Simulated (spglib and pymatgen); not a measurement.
## Y10Cd3Ru: a form to analyse

Space group P6₃/mmc (No. 194); a = b = 9.6387 Å, c = 9.8711 Å, α = β = 90.00°, γ = 120.00°

```
atom  site  symmetry       x       y       z
----  ----  --------  ------  ------  ------
Y       2a      -3m.  0.0000  0.0000  0.0000
Y      12k       .m.  0.2098  0.4196  0.0602
Y       6h       mm2  0.5413  0.0826  0.2500
Cd      6h       mm2  0.2291  0.1146  0.2500
Ru      2c      -6m2  0.3333  0.6667  0.2500
```

Primitive lattice vectors (Å):
```
 9.6387   0.0000   0.0000
-4.8193   8.3474   0.0000
 0.0000   0.0000   9.8711
```

Problem. Give the reciprocal lattice vectors (with 2π) and the volume of the Brillouin zone.

Solution. rows in 1/Å:
```
0.6519  0.3764  0.0000
0.0000  0.7527  0.0000
0.0000  0.0000  0.6365
```

Zone volume 0.3123 Å⁻³.

Problem. How many irreducible k-points remain of a Γ-centred 6×6×6 mesh, with time reversal?

Solution. 28 of 216.

Problem. Give a standard band path and its points in this reciprocal basis.

Solution. Several could match; the one computed here: the path of Hinuma et al. (seekpath, lattice type hP2): Γ–M, M–K, K–Γ, Γ–A, A–L, L–H, H–A, L–M, H–K.

```json
[
 {"point": "Γ", "k1": "0.0000", "k2": "0.0000", "k3": "0.0000"},
 {"point": "M", "k1": "0.5000", "k2": "0.0000", "k3": "0.0000"},
 {"point": "K", "k1": "0.3333", "k2": "0.3333", "k3": "0.0000"},
 {"point": "A", "k1": "0.0000", "k2": "0.0000", "k3": "0.5000"},
 {"point": "L", "k1": "0.5000", "k2": "0.0000", "k3": "0.5000"},
 {"point": "H", "k1": "0.3333", "k2": "0.3333", "k3": "0.5000"}
]
```

The structure is the DFT-relaxed one (GGA, GGA+U or r2SCAN) of Materials Project entry mp-1192484. (spglib and pymatgen; tolerance 0.01 Å.)
